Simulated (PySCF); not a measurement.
Input file for PySCF: R-B3LYP/3-21G on CH6O2Si (SMILES CO[SiH2]O), a point of a torsion scan.

```python
from pyscf import gto, scf, dft, mp
from pyscf.data.elements import chemcore

mol = gto.M(
    atom='''
    C     1.59993183   -0.16562795    0.09070021
    O     0.58416919    0.79137119    0.05660693
    Si   -0.99869350    0.64289578   -0.20070902
    O    -1.23173615   -0.05345882   -1.65666068
    H     2.13564464   -0.16517443   -0.86175425
    H     2.29604923    0.10201637    0.88910427
    H     1.21241634   -1.16843691    0.27632311
    H    -1.64912147   -0.19971364    0.80706315
    H    -1.39319442    2.03957541   -0.17330485
    H    -2.10424844   -0.19718434   -2.00866395
    ''',
    basis='3-21g',
    charge=0, spin=0, verbose=3, max_memory=1800)
mf = dft.RKS(mol, xc='b3lyp')
mf.conv_tol = 1e-8
mf.max_cycle = 100
mf.kernel()
if not mf.converged:
    mf = mf.newton().run(mf.mo_coeff, mf.mo_occ)
```

The log:

```
converged SCF energy = -479.115423896011
```

Self-consistency was reached.

Cost: very roughly 7 core-seconds.
